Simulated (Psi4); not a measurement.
A dimer, BCl3 ··· Na+ (SMILES ClB(Cl)Cl and [Na+]) (charge +1); the first 4 atoms form monomer A.

```
5

Cl    -0.8905    -1.5009    -0.0007
B      0.0001     0.0000     0.0001
Cl    -0.8548     1.5215    -0.0004
Cl     1.7452    -0.0206     0.0011
Na    -3.0389     0.0360    -0.0020
```

Question: What interaction energy does SAPT0/jun-cc-pVDZ, all electrons correlated in Psi4 give, and which attractive term is the largest?

Answer: Total -6.29 kcal/mol: electrostatics -5.68, exchange 11.40, induction -11.84, dispersion -0.17. The most attractive term is induction.
